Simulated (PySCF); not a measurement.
Gas-phase reaction: SiF2 + 2 SiCl → SiCl2F2 + 2 Si

Energies from PySCF, thermal terms from the rigid-rotor harmonic-oscillator model, ideal gas at 1 bar. † marks an energy on the PBE0/def2-TZVP geometry and frequencies. CCSD(T) freezes the core. Open shells (unrestricted): SiCl (multiplicity 2, electronic degeneracy 4), Si (multiplicity 3, electronic degeneracy 9); the rest are closed-shell singlets. Spin-orbit splitting is ignored; it lowers the true energy and changes the entropy of SiCl, Si. CCSD(T) isn't extrapolated to the basis-set limit; its ΔH°(298 K) is 70.4 kJ in def2-SVP and 86.6 kJ in def2-TZVPP. The harmonic model lacks anharmonicity and excited electronic states, which grow with temperature; levels with a mode under 35 cm⁻¹ are left out.

ΔH° and ΔS° at 298 K: CCSD(T)/def2-SVP† 70 kJ, -74 J/K; CCSD(T)/def2-TZVPP† 87 kJ, -74 J/K; HF/def2-TZVP† -5 kJ, -74 J/K.

Task: With the heat capacities included, give log10 K (1 bar) at 500, 1200, 1600, 1800, 2500 K from CCSD(T)/def2-SVP†, CCSD(T)/def2-TZVPP†, HF/def2-TZVP†.

Result: 
```
T (K)  CCSD(T)/def2-SVP†  CCSD(T)/def2-TZVPP†  HF/def2-TZVP†
-----  -----------------  -------------------  -------------
500                -11.1                -12.8           -3.3
1200                -6.5                 -7.2           -3.2
1600                -5.5                 -6.1           -3.1
1800                -5.2                 -5.7           -3.0
2500                -4.4                 -4.7           -2.8
```
